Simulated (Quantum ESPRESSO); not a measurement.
# Worked example: self-consistent single point of a (001) slab of ScRu3 (cut from a parent of space group no. 139; 8 atoms in the cell) in Quantum ESPRESSO

Computed with PBE, SSSP 1.1.2 efficiency (PBE) pseudopotentials (plane waves; Quantum ESPRESSO).

The input file:

```fortran
&CONTROL
 calculation = 'scf',
 prefix = 'pwscf',
 outdir = './work',
 pseudo_dir = './',
 tprnfor = .true.,
 tefield = .true.,
 dipfield = .true.,
/
&SYSTEM
 ibrav = 0,
 nat = 8,
 ntyp = 2,
 ecutwfc = 60,
 occupations = 'smearing',
 smearing = 'gaussian',
 degauss = 0.0073499,
 edir = 3,
 emaxpos = 0.970,
 eopreg = 0.05,
 eamp = 0.0,
/
&ELECTRONS
 conv_thr = 1e-10,
 mixing_beta = 0.4,
 mixing_mode = 'local-TF',
/
ATOMIC_SPECIES
Sc    44.9559  Sc_ONCV_PBE-1.0.oncvpsp.upf
Ru   101.0700  Ru_ONCV_PBE-1.0.oncvpsp.upf
ATOMIC_POSITIONS {alat}
Sc    0.000000000    0.000000000    2.830176869
Sc    0.500000000    0.500000000    1.798424277
Ru    0.000000000    0.500000000    1.282537700
Ru    0.500000000    0.000000000    1.282537700
Ru    0.500000000    0.500000000    2.830176869
Ru    0.500000000    0.000000000    2.314290291
Ru    0.000000000    0.500000000    2.314290291
Ru    0.000000000    0.000000000    1.798424277
K_POINTS {automatic}
5 5 1  0 0 0
CELL_PARAMETERS {angstrom}
   3.898520000     0.000000000     0.000000000
   0.000000000     3.898520000     0.000000000
   0.000000000     0.000000000    16.033500000
```

Log, with long lists cut:

```
     Presently no symmetry can be used with electric field
     G-vector sticks info
     --------------------
     sticks:   dense  smooth     PW     G-vecs:    dense   smooth      PW
     Sum        1041    1041    293               103237   103237   15475

     bravais-lattice index     =            0
     lattice parameter (alat)  =       7.3671  a.u.
     unit-cell volume          =    1644.4644 (a.u.)^3
     number of atoms/cell      =            8
     number of atomic types    =            2
     number of electrons       =       118.00
     number of Kohn-Sham states=           71
     kinetic-energy cutoff     =      60.0000  Ry
     charge density cutoff     =     240.0000  Ry
     scf convergence threshold =      1.0E-10
     mixing beta               =       0.4000
     number of iterations used =            8  local-TF  mixing
     Exchange-correlation= PBE
                           (   1   4   3   4   0   0   0)

     crystal axes: (cart. coord. in units of alat)
               a(1) = (   1.000000   0.000000   0.000000 )
               a(2) = (   0.000000   1.000000   0.000000 )
               a(3) = (   0.000000   0.000000   4.112715 )

     reciprocal axes: (cart. coord. in units 2 pi/alat)
               b(1) = (  1.000000  0.000000  0.000000 )
               b(2) = (  0.000000  1.000000  0.000000 )
               b(3) = (  0.000000  0.000000  0.243148 )

     ./Sc_ONCV_PBE-1.0.oncvpsp.upf
     Pseudo is Norm-conserving, Zval = 11.0
     Using radial grid of 1662 points,  6 beta functions with:

     ./Ru_ONCV_PBE-1.0.oncvpsp.upf
     Pseudo is Norm-conserving, Zval = 16.0
     Using radial grid of 1458 points,  6 beta functions with:

     atomic species   valence    mass     pseudopotential
     Sc               11.00    44.95590     Sc( 1.00)
     Ru               16.00   101.07000     Ru( 1.00)

     No symmetry found

   Cartesian axes

     site n.     atom                  positions (alat units)
         1        Sc     tau(   1) = (   0.0000000   0.0000000   2.8301769  )
         2        Sc     tau(   2) = (   0.5000000   0.5000000   1.7984243  )
         3        Ru     tau(   3) = (   0.0000000   0.5000000   1.2825377  )
         4        Ru     tau(   4) = (   0.5000000   0.0000000   1.2825377  )
         5        Ru     tau(   5) = (   0.5000000   0.5000000   2.8301769  )
         6        Ru     tau(   6) = (   0.5000000   0.0000000   2.3142903  )
         7        Ru     tau(   7) = (   0.0000000   0.5000000   2.3142903  )
         8        Ru     tau(   8) = (   0.0000000   0.0000000   1.7984243  )

     number of k points=    13  Gaussian smearing, width (Ry)=  0.0073
                       cart. coord. in units 2pi/alat
        k(    1) = (   0.0000000   0.0000000   0.0000000), wk =   0.0800000
        k(    2) = (   0.0000000   0.2000000   0.0000000), wk =   0.1600000
        k(    3) = (   0.0000000   0.4000000   0.0000000), wk =   0.1600000
   [... 10 lines left out ...]

     Dense  grid:   103237 G-vectors     FFT dimensions: (  40,  40, 150)

     Initial potential from superposition of free atoms

     starting charge     117.9914, renormalised to     118.0000

     Adding external electric field

     Computed dipole along edir(3) :
        Dipole                0.0118 Ry au,          0.0299 Debye
        Dipole field          0.0001 Ry au,

        Potential amp.       -0.0052 Ry
        Total length         28.7840 bohr

     Self-consistent Calculation

     iteration #  1     ecut=    60.00 Ry     beta= 0.40
     Davidson diagonalization with overlap
     ethr =  1.00E-02,  avg # of iterations =  2.6

     Adding external electric field

     Computed dipole along edir(3) :
        Dipole                0.0292 Ry au,          0.0741 Debye
        Dipole field          0.0002 Ry au,

        Potential amp.       -0.0128 Ry
        Total length         28.7840 bohr

     total energy              =   -1314.75776904 Ry
     estimated scf accuracy    <       5.20537372 Ry

     iteration #  2     ecut=    60.00 Ry     beta= 0.40
     Davidson diagonalization with overlap
     ethr =  4.41E-03,  avg # of iterations =  1.0

     Adding external electric field

     Computed dipole along edir(3) :
        Dipole                0.0654 Ry au,          0.1663 Debye
        Dipole field          0.0005 Ry au,

        Potential amp.       -0.0288 Ry
        Total length         28.7840 bohr

     total energy              =   -1314.79168342 Ry
     estimated scf accuracy    <       3.68775363 Ry

     iteration #  3     ecut=    60.00 Ry     beta= 0.40
     Davidson diagonalization with overlap
     ethr =  3.13E-03,  avg # of iterations =  1.0

     Adding external electric field

     Computed dipole along edir(3) :
        Dipole                0.1775 Ry au,          0.4512 Debye
        Dipole field          0.0014 Ry au,

        Potential amp.       -0.0781 Ry
        Total length         28.7840 bohr

     total energy              =   -1314.58650610 Ry
     estimated scf accuracy    <       1.32282975 Ry

   [... 22 blocks of this kind left out ...]

     iteration # 26     ecut=    60.00 Ry     beta= 0.40
     Davidson diagonalization with overlap
     ethr =  2.05E-13,  avg # of iterations =  3.0

     Adding external electric field

     Computed dipole along edir(3) :
        Dipole                0.0653 Ry au,          0.1659 Debye
        Dipole field          0.0005 Ry au,

        Potential amp.       -0.0287 Ry
        Total length         28.7840 bohr

     total energy              =   -1314.66437016 Ry
     estimated scf accuracy    <          1.9E-10 Ry

     iteration # 27     ecut=    60.00 Ry     beta= 0.40
     Davidson diagonalization with overlap
     ethr =  1.64E-13,  avg # of iterations =  1.2

     Adding external electric field

     Computed dipole along edir(3) :
        Dipole                0.0653 Ry au,          0.1659 Debye
        Dipole field          0.0005 Ry au,

        Potential amp.       -0.0287 Ry
        Total length         28.7840 bohr

     End of self-consistent calculation

          k = 0.0000 0.0000 0.0000 ( 12911 PWs)   bands (ev):

   -64.8416 -64.7525 -64.7098 -64.6238 -64.5479 -64.2679 -41.5777 -40.6569
   -34.9991 -34.9991 -34.9114 -34.8032 -34.8032 -34.7056 -34.6982 -34.6537
   -34.6537 -34.5719 -34.5719 -34.4709 -34.4518 -34.3819 -34.3819 -34.2568
   -34.2568 -34.2259 -20.3035 -20.1781 -20.1781 -19.3787 -19.3514 -19.3514
     1.4620   2.7068   2.9336   3.1877   3.4725   3.5103   3.6616   3.7200
     3.7200   3.7620   4.0624   4.4225   4.8662   4.8662   5.5658   6.0661
     6.3214   6.3214   6.6474   7.0264   7.3777   7.3777   7.4541   7.4541
     7.4977   7.8102   8.3758   8.4314   8.4314   8.4491   8.6341   8.8619
     9.7410   9.8567  10.0535  10.4700  10.7892  10.7892  11.1976

          k = 0.0000 0.2000 0.0000 ( 12868 PWs)   bands (ev):

   -64.8328 -64.7605 -64.7084 -64.6176 -64.5558 -64.2679 -41.5781 -40.6576
   -34.9726 -34.9640 -34.9003 -34.7768 -34.7761 -34.7477 -34.7034 -34.6666
   -34.6260 -34.6066 -34.5878 -34.4680 -34.4504 -34.4167 -34.4143 -34.2561
   -34.2542 -34.2237 -20.3027 -20.1956 -20.1833 -19.3777 -19.3701 -19.3569
     1.9487   3.1275   3.2806   3.5509   3.7364   3.8124   3.9004   3.9058
     4.0753   4.1493   4.3666   4.7381   4.8887   4.9507   5.6604   6.1417
     6.1623   6.3306   6.3735   6.8127   7.1116   7.1839   7.2713   7.4086
     7.4109   7.6538   7.8795   8.2691   8.2825   8.3503   8.6220   8.7403
     8.8352   9.2042   9.4208  10.2343  10.5094  10.6849  10.7764

   [... 11 blocks of this kind left out ...]

     the Fermi energy is     7.5979 ev

!    total energy              =   -1314.66437016 Ry
     estimated scf accuracy    <          9.0E-12 Ry
     smearing contrib. (-TS)   =      -0.00542753 Ry
     internal energy E=F+TS    =   -1314.65894263 Ry

     The total energy is F=E-TS. E is the sum of the following terms:
     one-electron contribution =   -4520.33587421 Ry
     hartree contribution      =    2274.87714757 Ry
     xc contribution           =    -142.47193381 Ry
     ewald contribution        =    1073.27168526 Ry
     electric field correction =       0.00003256 Ry

     convergence has been achieved in  27 iterations

     Forces acting on atoms (cartesian axes, Ry/au):

     atom    1 type  1   force =     0.00000000   -0.00000000    0.02946049
     atom    2 type  1   force =     0.00000000    0.00000000   -0.02665864
     atom    3 type  2   force =     0.00000000   -0.00000000    0.00988214
     atom    4 type  2   force =    -0.00000000    0.00000000    0.00988214
     atom    5 type  2   force =     0.00000000   -0.00000000   -0.05042105
     atom    6 type  2   force =    -0.00000000    0.00000000    0.00784387
     atom    7 type  2   force =    -0.00000000   -0.00000000    0.00784387
     atom    8 type  2   force =    -0.00000000   -0.00000000    0.01216718

     Total force =     0.067730     Total SCF correction =     0.000023

   JOB DONE.
```

The run converged in 27 iterations.

The starting cell comes from a database of computed structures (which also holds hypothetical and non-ambient phases and stackings), without a prior relaxation at this level. The slab is cut from that crystal, and its faces are unrelaxed. Spin polarisation is off. Forces in this geometry exceed 1 eV/Å.

Cost on one core of a shared machine: roughly 9 min.
